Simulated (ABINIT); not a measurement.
Worked example: self-consistent single point of Bi2SeO2 (I4/mmm, 5 atoms in the cell) in ABINIT.

Level of theory: PBEsol, PAW (JTH v2.0 PBE PAW, files made for PBE) (plane waves; ABINIT 10.0.3).

```yaml
crystal:
  lattice:
    - [-1.98575, 1.98575, 6.25070]
    - [1.98575, -1.98575, 6.25070]
    - [1.98575, 1.98575, -6.25070]
  atoms:
    - { symbol: Bi, position: [0.35273, 0.35273, 0.00000] }
    - { symbol: Bi, position: [0.64727, 0.64727, 0.00000] }
    - { symbol: Se, position: [0.00000, 0.00000, 0.00000] }
    - { symbol: O, position: [0.25000, 0.75000, 0.50000] }
    - { symbol: O, position: [0.75000, 0.25000, 0.50000] }
```

Reference input (self-consistent single point, DFT, PBEsol, plane waves, PAW (JTH v2.0 PBE PAW, files made for PBE)): pseudos = [Bi.GGA_PBE-JTH.xml, Se.GGA_PBE-JTH.xml, O.GGA_PBE-JTH.xml]; ecut = 24 Ha; pawecutdg = 48 Ha; pawxcdev = 0; ixc = -116133; occopt = 3; tsmear = 0.00036749 Ha; ngkpt = 5 5 5; nshiftk = 1; shiftk = 0 0 0; potentials = JTH v2.0 PBE PAW; nband = 31. This run's input differs from it in these lines:

```diff
@@ -19,4 +19,4 @@
       Angstrom
-ecut 24
-pawecutdg 48
+ecut 27
+pawecutdg 54
 pawxcdev 0
```

The program printed (abridged):

```
--- !BeginCycle
solver: {iscf: 17, nstep: 50, nline: 4, wfoptalg: 10, }
tolerances: {tolvrs: 1.00E-11, }
...

     iter   Etot(hartree)      deltaE(h)  residm     nres2
 ETOT  1  -175.23499106996    -1.752E+02 2.966E+01 5.840E+02
 ETOT  2  -187.70837028354    -1.247E+01 4.876E-01 2.330E+03
 ETOT  3  -186.61240581586     1.096E+00 2.118E-01 1.021E+03
 ETOT  4  -186.19056079203     4.218E-01 3.056E-01 4.391E+01
 ETOT  5  -186.54457890008    -3.540E-01 1.349E-01 5.837E+02
   [... 18 lines left out ...]
 ETOT 24  -186.18536629385     1.381E-11 2.187E-06 1.596E-09
 ETOT 25  -186.18536629385    -4.860E-12 1.651E-06 4.406E-11
 ETOT 26  -186.18536629385     4.206E-12 1.670E-06 2.369E-11
 ETOT 27  -186.18536629385    -4.633E-12 9.999E-07 5.862E-13
 At SCF step   27       nres2   =  5.86E-13 < tolvrs=  1.00E-11 =>converged.

 Cartesian components of stress tensor (hartree/bohr^3)
  sigma(1 1)=  2.62512536E-04  sigma(3 2)=  0.00000000E+00
  sigma(2 2)=  2.62512536E-04  sigma(3 1)=  0.00000000E+00
  sigma(3 3)=  2.25677325E-04  sigma(2 1)=  0.00000000E+00

 ----iterations are completed or convergence reached----

 reduced coordinates (array xred) for    5 atoms
       0.352730000000      0.352730000000      0.000000000000
       0.647270000000      0.647270000000      0.000000000000
       0.000000000000      0.000000000000      0.000000000000
       0.250000000000      0.750000000000      0.500000000000
       0.750000000000      0.250000000000      0.500000000000
 cartesian forces (eV/Angstrom) at end:
    1      0.00000000000000     0.00000000000000    -0.50354007601549
   [... lines left out ...]
 Fermi (or HOMO) energy (eV) =   5.28209   Average Vxc (eV)= -10.10973
   [... lines left out ...]
'-kT*entropy'       : -1.18231164115334E-09
total_energy        : -1.86185366645818E+02
total_energy_eV     : -5.06636148091420E+03
...

-Cartesian components of stress tensor (GPa)         [Pressure= -7.3621E+00 GPa]
- sigma(1 1)=  7.72338416E+00  sigma(3 2)=  0.00000000E+00
- sigma(2 2)=  7.72338416E+00  sigma(3 1)=  0.00000000E+00
- sigma(3 3)=  6.63965501E+00  sigma(2 1)=  0.00000000E+00

 Calculation completed.
```

The run converged in 27 iterations. Against the reference run the free energy goes down by 10.5 meV/atom, the pressure goes from -7.17 to -7.36 GPa, the largest force stays at 0.504 eV/Å and the gap on the mesh hardly changes (0.257 to 0.258 eV).

The starting cell comes from a database of computed structures (which also holds hypothetical and non-ambient phases and stackings), without a prior relaxation at this level. Its lattice was rescaled by a random factor within 2.5 % of one. Spin-orbit coupling is off. The potentials were made for another functional than the one used.

Cost on one core of a shared machine: roughly 5 min.
